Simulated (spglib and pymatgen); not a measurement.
## Co(BMo)$_{3}$ in Cmcm

Space group Cmcm (No. 63); a = 3.151 Å, b = 8.428 Å, c = 10.739 Å, α = β = γ = 90.00°

```csv
atom,site,symmetry,x,y,z
Co,4b,2/m..,0.0000,0.5000,0.0000
B,8f,m..,0.0000,0.0857,0.6028
B,4c,m2m,0.0000,0.2063,0.7500
Mo,8f,m..,0.0000,0.2121,0.1071
Mo,4c,m2m,0.0000,0.4994,0.2500
```

Problem. Decompose the zone-centre vibrations into irreducible representations and say which are IR or Raman active.

Solution. Point group mmm, 14 atoms in the primitive cell, 42 modes. Γ = 6Ag + 4B1g + 2B2g + 6B3g + 3Au + 8B1u + 8B2u + 5B3u. Acoustic: B1u + B2u + B3u. IR active: 7B1u + 7B2u + 4B3u. Raman active: 6Ag + 4B1g + 2B2g + 6B3g. Silent: 3Au. (Labels as in phonopy's character tables, standard setting.)

Coordinates from mp-1104546 of the Materials Project (computed, not measured). Worked out with spglib and pymatgen to 0.01 Å.
